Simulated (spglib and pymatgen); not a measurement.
Space group P6₃/mmc (No. 194); a = b = 2.692 Å, c = 8.798 Å, α = β = 90.00°, γ = 120.00°

| atom | site | symmetry | x | y | z |
|---|---|---|---|---|---|
| Rh | 2a | -3m. | 0.0000 | 0.0000 | 0.0000 |
| Rh | 2c | -6m2 | 0.3333 | 0.6667 | 0.2500 |

What layers does a cut along (110) meet, and what is the surface unit cell?

Surface mesh 4.662 Å × 8.798 Å, angle 90.0°, area 41.02 Å². The stacking repeats (up to a lateral shift) every 1.346 Å. Layers (atoms within 0.1 Å grouped), per mesh:

```csv
layer,height (Å),atoms,gap to next (Å)
1,0.00,Rh4,1.35
```

Coordinates from mp-1186916 of the Materials Project (computed, not measured). Analysis: spglib and pymatgen, 0.01 Å.
